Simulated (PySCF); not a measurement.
CH8N2Sn, SMILES [CH3][SnH]([NH2])[NH2].

Geometry: B3LYP-D3(BJ)/def2-SVP. The structure was generated by enumeration; whether it is a known compound was not checked. The def2 effective core potentials stand for the cores of Sn; spin–orbit coupling is left out. One conformer was computed; it need not be the lowest.

Calculation: PySCF with TDA-PBE/def2-SVPD.

Vertical excitations. Gas-phase values at a fixed geometry.

| state | energy (eV) | λ (nm) | f | main pairs |
|---|---|---|---|---|
| S1 | 4.83 | 257 | 0.095 | HOMO→LUMO 86 % |
| S2 | 5.29 | 234 | 0.008 | HOMO→LUMO+1 96 % |
| S3 | 5.57 | 223 | 0.022 | HOMO−1→LUMO 91 % |
| S4 | 5.67 | 219 | 0.038 | HOMO→LUMO+2 78 % |
| S5 | 5.71 | 217 | 0.019 | HOMO→LUMO+3 86 % |
| S6 | 6.26 | 198 | 0.005 | HOMO−1→LUMO+1 96 % |
| S7 | 6.46 | 192 | 0.006 | HOMO−1→LUMO+2 74 %, HOMO−2→LUMO 23 % |
| S8 | 6.53 | 190 | 0.020 | HOMO−2→LUMO 64 %, HOMO−1→LUMO+2 23 % |
| S9 | 6.55 | 189 | 0.004 | HOMO→LUMO+4 67 %, HOMO−1→LUMO+3 27 % |
| S10 | 6.69 | 185 | 0.006 | HOMO−1→LUMO+3 67 %, HOMO→LUMO+4 23 % |
| T1 | 4.20 | 295 | 0 | HOMO→LUMO 98 % |
| T2 | 5.18 | 239 | 0 | HOMO−1→LUMO 93 % |
| T3 | 5.22 | 237 | 0 | HOMO→LUMO+1 100 % |
| T4 | 5.35 | 232 | 0 | HOMO→LUMO+2 98 % |
Triplets are in the Tamm–Dancoff approximation.
